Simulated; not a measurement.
Computed with frozen-core CCSD(T)/def2-TZVPP // PBE0-D3(BJ)/def2-TZVP.

Input for the program:
```yaml
crystal:
  periodic: [false, false, false]
  atoms:
    - { symbol: N, position_ang: [1.74259, -0.553127, 0.735782] }
    - { symbol: In, position_ang: [0.060455, 0.369506, 0.148488] }
    - { symbol: N, position_ang: [-1.886633, -0.110023, 0.087074] }
    - { symbol: F, position_ang: [0.336465, 2.29711, -0.086164] }
    - { symbol: H, position_ang: [2.583568, -0.057415, 0.472079] }
    - { symbol: H, position_ang: [1.840175, -1.524212, 0.474931] }
    - { symbol: H, position_ang: [-2.113483, -1.042892, -0.227279] }
    - { symbol: H, position_ang: [-2.446845, 0.554766, -0.429334] }
basis:
  gaussian: { orbitals: def2-TZVPP }
correlation:
  method: ccsd_t
```

Output:

```
Functional definition: HF
1384 factors; integrals over basis functions are off by at most 1.1e-3 eV
mean field evaluation 1: about -10879.1600 eV, gradient 5.6e1 eV
mean field evaluation 2: about -10879.2056 eV, gradient 5.6e1 eV
mean field evaluation 4: about -10884.8917 eV, gradient 2.8e0 eV
mean field evaluation 8: about -10884.9345 eV, gradient 3.2e-1 eV
mean field evaluation 16: about -10879.1586 eV, gradient 5.6e1 eV
mean field -10884.93483955 eV, -400.0139772795 hartree, gradient 2.4e-6 eV, S^2 0.000000; 0 other end points of the search recorded, 0 dependent functions left out
7 core orbitals not correlated
reference -10884.93483955 eV, -400.0139772795 hartree; 17, 17 occupied and 175, 175 virtual orbitals, 1384 factors
second order -26.56707055 eV of doubles, -0.00000000 eV of singles
cycle   1  -25.95519030 eV  change    6.1e-1 eV  update   1.2e-1
cycle   2  -26.53557383 eV  change   -5.8e-1 eV  update   3.9e-2
cycle   3  -26.68564907 eV  change   -1.5e-1 eV  update   2.2e-2
cycle   4  -26.67839377 eV  change    7.3e-3 eV  update   6.8e-3
cycle   5  -26.67065467 eV  change    7.7e-3 eV  update   2.7e-3
cycle   6  -26.67151721 eV  change   -8.6e-4 eV  update   1.2e-3
cycle   7  -26.67153653 eV  change   -1.9e-5 eV  update   3.9e-4
cycle   8  -26.67127009 eV  change    2.7e-4 eV  update   1.9e-4
cycle   9  -26.67131614 eV  change   -4.6e-5 eV  update   7.7e-5
cycle  10  -26.67139887 eV  change   -8.3e-5 eV  update   3.1e-5
cycle  11  -26.67135200 eV  change    4.7e-5 eV  update   1.3e-5
cycle  12  -26.67136052 eV  change   -8.5e-6 eV  update   5.4e-6
perturbative correction -0.92763985 eV, -0.0340901358 hartree
Total energy: -10912.53383992 eV, -401.0282218360 hartree
```

Cost: around 7 core-minutes (rough).
